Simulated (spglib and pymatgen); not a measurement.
Simulated powder pattern, Cu Kα1, λ = 1.54056 Å (kinematic, ideal powder, no thermal factors, no anomalous dispersion; the 14 strongest lines at most, above 1 %, up to 2θ = 90°):

```tsv
2θ (°)	I/Imax (%)
23.82	23
31.84	100
34.80	51
44.97	1.3
48.76	1.8
54.76	16
60.54	5.6
64.75	7.0
66.54	4.3
66.73	3.8
75.34	3.7
76.34	1.8
76.51	1.4
89.80	4.4
```

Problem. Pick the candidate that matches the pattern.
A. O2, C2/c (No. 15), a = 7.6980 Å, b = 9.3376 Å, c = 4.7518 Å, α = γ = 90.00°, β = 119.88°
B. O2, P4₁2₁2 (No. 92), a = b = 4.0442 Å, c = 8.7833 Å, α = β = γ = 90.00°
C. O2, C2/m (No. 12), a = 5.7028 Å, b = 3.3248 Å, c = 4.3629 Å, α = γ = 90.00°, β = 123.29°
D. O2, R-3m, hexagonal axes (No. 166), a = b = 3.3499 Å, c = 11.1960 Å, α = β = 90.00°, γ = 120.00°

Solution. D, O2, R-3m, hexagonal axes (No. 166), a = b = 3.3499 Å, c = 11.1960 Å, α = β = 90.00°, γ = 120.00°

Other candidates: O2, DFT-relaxed, Materials Project mp-611836; O2, DFT-relaxed, Materials Project mp-723285; O2, DFT-relaxed, Materials Project mp-1087546.

The structure is the DFT-relaxed one (GGA, GGA+U or r2SCAN) of Materials Project entry mp-610917. Worked out with spglib and pymatgen to 0.01 Å.
